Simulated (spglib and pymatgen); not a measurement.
Space group P4/mbm (No. 127); a = b = 7.469 Å, c = 3.774 Å, α = β = γ = 90.00°

| atom | site | symmetry | x | y | z |
|---|---|---|---|---|---|
| Tb | 4h | m.2m | 0.1728 | 0.3272 | 0.5000 |
| In | 2a | 4/m.. | 0.0000 | 0.0000 | 0.0000 |
| Cu | 4g | m.2m | 0.3801 | 0.1199 | 0.0000 |

Q: Generate every atomic position in the conventional cell.

A: 10 atoms, in fractional coordinates:

```csv
atom,x,y,z
Tb,0.1728,0.3272,0.5000
Tb,0.3272,0.8272,0.5000
Tb,0.6728,0.1728,0.5000
Tb,0.8272,0.6728,0.5000
In,0.0000,0.0000,0.0000
In,0.5000,0.5000,0.0000
Cu,0.1199,0.6199,0.0000
Cu,0.3801,0.1199,0.0000
Cu,0.6199,0.8801,0.0000
Cu,0.8801,0.3801,0.0000
```

Structure: Materials Project mp-1079779, relaxed with DFT. (spglib and pymatgen; tolerance 0.01 Å.)
